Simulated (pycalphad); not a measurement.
Computed with pycalphad from the COST 507 light-alloy database (1999), at 1 atm. The data set is of 1999 and partly superseded. Kinetics are ignored, which matters at the lower temperatures.

**Question.** How does the equilibrium phase assembly of Cu-29.03Y (at.%) change on cooling from 2000 K to 500 K?

**Answer.** 
| T (K) | phases above | phases below |
|---|---|---|
| 1162.8 | liquid | CU7Y2 + liquid |
| 1148.6 | CU7Y2 + liquid | CU2Y_H + CU7Y2 |
| 1128.0 | CU2Y_H + CU7Y2 | CU2Y_R + CU7Y2 |
Changes were sought between steps of 25 K, so a narrower field can be missed.

Database names, with the compositions (at.%) that they take in these runs: CU7Y2: Cu 78 Y 22; CU2Y_R: Cu 67 Y 33.
